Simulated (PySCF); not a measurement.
Gas-phase reaction: 2 SiHCl + 2 SiH3 + Cl2 = 4 SiH2Cl

Computed with PySCF (xtb for GFN2) and rigid-rotor harmonic-oscillator thermochemistry at 1 bar. † marks an energy on the PBE0/def2-TZVP geometry and frequencies; other levels use their own. MP2 and CCSD(T) freeze the core. Open shells (unrestricted): SiH3 (multiplicity 2), SiH2Cl (multiplicity 2); the rest are closed-shell singlets. GFN2 has no spin-polarisation term. B3LYP is the form with VWN-RPA correlation. SiHCl, SiH2Cl: computed as isolated molecules; such fragments, hydroxides, amides, oligomers or adducts are transient or little studied in the gas. MP2 isn't extrapolated to the basis-set limit; its ΔH°(298 K) is -434.8 kJ in def2-SVP and -439.5 kJ in def2-TZVPP. CCSD(T) isn't extrapolated to the basis-set limit; its ΔH°(298 K) is -382.7 kJ in def2-SVP and -393.1 kJ in def2-TZVPP. The harmonic model lacks anharmonicity and excited electronic states, which grow with temperature; levels with a mode under 35 cm⁻¹ are left out.

```json
[
 {"level": "B3LYP/def2-TZVP†", "ΔE electronic, kJ": "-400", "ΔH°(298 K), kJ": "-387", "ΔS°(298 K), J/K": "-111", "ΔG°(1400 K), kJ": "-236"},
 {"level": "CCSD(T)/def2-SVP†", "ΔE electronic, kJ": "-395", "ΔH°(298 K), kJ": "-383", "ΔS°(298 K), J/K": "-111", "ΔG°(1400 K), kJ": "-231"},
 {"level": "GFN2-xTB", "ΔE electronic, kJ": "-313", "ΔH°(298 K), kJ": "-303", "ΔS°(298 K), J/K": "-107", "ΔG°(1400 K), kJ": "-159"},
 {"level": "MP2/def2-TZVPP†", "ΔE electronic, kJ": "-452", "ΔH°(298 K), kJ": "-440", "ΔS°(298 K), J/K": "-111", "ΔG°(1400 K), kJ": "-288"},
 {"level": "PBE0/def2-SVP†", "ΔE electronic, kJ": "-444", "ΔH°(298 K), kJ": "-432", "ΔS°(298 K), J/K": "-111", "ΔG°(1400 K), kJ": "-280"},
 {"level": "r2SCAN/def2-TZVP†", "ΔE electronic, kJ": "-476", "ΔH°(298 K), kJ": "-464", "ΔS°(298 K), J/K": "-111", "ΔG°(1400 K), kJ": "-312"},
 {"level": "LDA/def2-TZVP†", "ΔE electronic, kJ": "-431", "ΔH°(298 K), kJ": "-419", "ΔS°(298 K), J/K": "-111", "ΔG°(1400 K), kJ": "-267"}
]
```
ΔH° is lowest at r2SCAN/def2-TZVP† and highest at GFN2-xTB. No reference value is set beside these.
